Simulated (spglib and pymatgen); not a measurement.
```yaml
crystal:
  lattice:
    - [5.32832, 0.00000, 0.00000]
    - [2.65932, 4.63225, 0.00000]
    - [0.98857, 1.39342, 9.47049]
  atoms:
    - { symbol: Mg, position: [0.00000, 0.00000, 0.00000] }
    - { symbol: Mg, position: [0.33290, 0.33380, 0.99990] }
    - { symbol: Mg, position: [0.66710, 0.66620, 0.00010] }
    - { symbol: Si, position: [0.98890, 0.24620, 0.29100] }
    - { symbol: Si, position: [0.01110, 0.75380, 0.70900] }
    - { symbol: Si, position: [0.32250, 0.57960, 0.29080] }
    - { symbol: Si, position: [0.67750, 0.42040, 0.70920] }
    - { symbol: H, position: [0.66120, 0.93850, 0.21340] }
    - { symbol: H, position: [0.33880, 0.06150, 0.78660] }
    - { symbol: O, position: [0.32880, 0.63020, 0.11780] }
    - { symbol: O, position: [0.67120, 0.36980, 0.88220] }
    - { symbol: O, position: [0.66180, 0.96690, 0.11100] }
    - { symbol: O, position: [0.33820, 0.03310, 0.88900] }
    - { symbol: O, position: [0.99440, 0.29830, 0.11810] }
    - { symbol: O, position: [0.00560, 0.70170, 0.88190] }
    - { symbol: O, position: [0.13230, 0.89560, 0.34830] }
    - { symbol: O, position: [0.86770, 0.10440, 0.65170] }
    - { symbol: O, position: [0.17400, 0.37480, 0.35000] }
    - { symbol: O, position: [0.82600, 0.62520, 0.65000] }
    - { symbol: O, position: [0.65350, 0.41720, 0.34980] }
    - { symbol: O, position: [0.34650, 0.58280, 0.65020] }
```

### Question
Write the same structure as an XYZ file.

### Answer

```xyz
21
Lattice="5.3283 0.0000 0.0000 2.6593 4.6322 0.0000 0.9886 1.3934 9.4705" Properties=species:S:1:pos:R:3 pbc="T T T"
Mg     0.0000     0.0000     0.0000
Mg     3.6500     2.9395     9.4695
Mg     5.3263     3.0861     0.0009
Si     6.2116     1.5459     2.7559
Si     2.7646     4.4797     6.7146
Si     3.5472     3.0901     2.7540
Si     5.4290     2.9356     6.7165
H      6.2298     4.6447     2.0210
H      2.7464     1.3809     7.4495
O      3.5443     3.0834     1.1156
O      5.4319     2.9423     8.3549
O      6.2073     4.6336     1.0512
O      2.7689     1.3921     8.4193
O      6.2085     1.5464     1.1185
O      2.7677     4.4793     8.3520
O      3.4309     4.6340     3.2986
O      5.5453     1.3917     6.1719
O      2.2698     2.2239     3.3147
O      6.7064     3.8018     6.1558
O      4.9373     2.4200     3.3128
O      4.0389     3.6057     6.1577
```

Structure: Materials Project mp-696497, relaxed with DFT. By spglib and pymatgen, symprec 0.01 Å.
